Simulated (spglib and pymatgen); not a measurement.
# Na$_{2}$MgFeF$_{7}$ in Imma

Space group Imma (No. 74); a = 7.2797 Å, b = 10.4411 Å, c = 7.5263 Å, α = β = γ = 90.00°

```
atom  site  symmetry       x       y       z
----  ----  --------  ------  ------  ------
Na      4a     2/m..  0.0000  0.0000  0.0000
Na      4d     .2/m.  0.2500  0.2500  0.7500
Mg      4c     .2/m.  0.2500  0.2500  0.2500
Fe      4b     2/m..  0.0000  0.0000  0.5000
F       8h       m..  0.0000  0.0927  0.7300
F      16j         1  0.3024  0.1157  0.0672
F       4e       mm2  0.0000  0.2500  0.1535
```

### Question
How many optical modes are there at Γ, of which symmetry, and which show in IR and Raman spectra?

### Answer
Point group mmm, 22 atoms in the primitive cell, 66 modes. Γ = 6Ag + 4B1g + 5B2g + 6B3g + 8Au + 14B1u + 12B2u + 11B3u. Acoustic: B1u + B2u + B3u. IR active: 13B1u + 11B2u + 10B3u. Raman active: 6Ag + 4B1g + 5B2g + 6B3g. Silent: 8Au. (Labels as in phonopy's character tables, standard setting.)

Coordinates from mp-1210436 of the Materials Project (computed, not measured). Worked out with spglib and pymatgen to 0.01 Å.
